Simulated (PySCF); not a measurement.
Gas-phase reaction: 4 SnH₃F = 3 SnH₄ + SnF₂ + F₂

Energies from PySCF (xtb for GFN2), thermal terms from the rigid-rotor harmonic-oscillator model, ideal gas at 1 bar. † marks an energy on the PBE0/def2-TZVP geometry and frequencies; other levels use their own. MP2 freezes the core. All species are closed-shell singlets. Sn: scalar-relativistic def2 core potential, no spin-orbit coupling. SnH₃F: computed as isolated molecules; such fragments, hydroxides, amides, oligomers or adducts are transient or little studied in the gas. MP2 isn't extrapolated to the basis-set limit; its ΔH°(298 K) is 589.5 kJ in def2-SVP and 588.9 kJ in def2-TZVPP. The harmonic model lacks anharmonicity and excited electronic states, which grow with temperature; levels with a mode under 35 cm⁻¹ are left out.

| level | ΔE electronic, kJ | ΔH°(298 K), kJ | ΔS°(298 K), J/K | ΔG°(800 K), kJ |
|---|---|---|---|---|
| GFN2-xTB | 247 | 260 | 100 | 187 |
| M06-2X/def2-TZVP† | 639 | 633 | 111 | 547 |
| MP2/def2-TZVPP† | 595 | 589 | 111 | 502 |
| PBE/def2-SVP | 491 | 486 | 112 | 399 |
| LDA/def2-TZVP† | 553 | 547 | 111 | 460 |
| ωB97X-V/def2-TZVP† | 584 | 578 | 111 | 492 |
ΔH° is lowest at GFN2-xTB and highest at M06-2X/def2-TZVP†. No reference value is set beside these.
